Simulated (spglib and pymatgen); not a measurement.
Given:

```
CsCrP2S7
1.0
    4.34546    -4.88959     0.00000
    4.34546     4.88959     0.00000
   -0.88806     0.00000     7.00683
Cs Cr P S
1 1 2 7
Direct
  0.89651   0.10349   0.00000
  0.48720   0.51280   0.50000
  0.94013   0.65873   0.42677
  0.34127   0.05987   0.57323
  0.67815   0.64197   0.24448
  0.35803   0.32185   0.75552
  0.83501   0.52467   0.65624
  0.47533   0.16499   0.34376
  0.17388   0.54740   0.29487
  0.45260   0.82612   0.70513
  0.01153   0.98847   0.50000
```

Task: Find the space group, the conventional cell and the occupied Wyckoff positions.

Result: Monoclinic, point group 2, Pearson symbol mS22; the primitive cell holds 11 atoms. Sites, in one of the equivalent choices of origin:

Space group C2 (No. 5); a = 8.691 Å, b = 9.779 Å, c = 7.063 Å, α = 90.00°, β = 97.22°, γ = 90.00°

| atom | site | symmetry | x | y | z |
|---|---|---|---|---|---|
| Cs | 2a | 2 | 0.0000 | 0.1035 | 0.0000 |
| Cr | 2b | 2 | 0.5000 | 0.0128 | 0.5000 |
| P | 4c | 1 | 0.2994 | 0.3593 | 0.4268 |
| S | 4c | 1 | 0.1601 | 0.4819 | 0.2445 |
| S | 4c | 1 | 0.1798 | 0.3448 | 0.6562 |
| S | 4c | 1 | 0.3606 | 0.1868 | 0.2949 |
| S | 2b | 2 | 0.5000 | 0.4885 | 0.5000 |

The structure is the DFT-relaxed one (GGA, GGA+U or r2SCAN) of Materials Project entry mp-1103473. (spglib and pymatgen; tolerance 0.01 Å.)
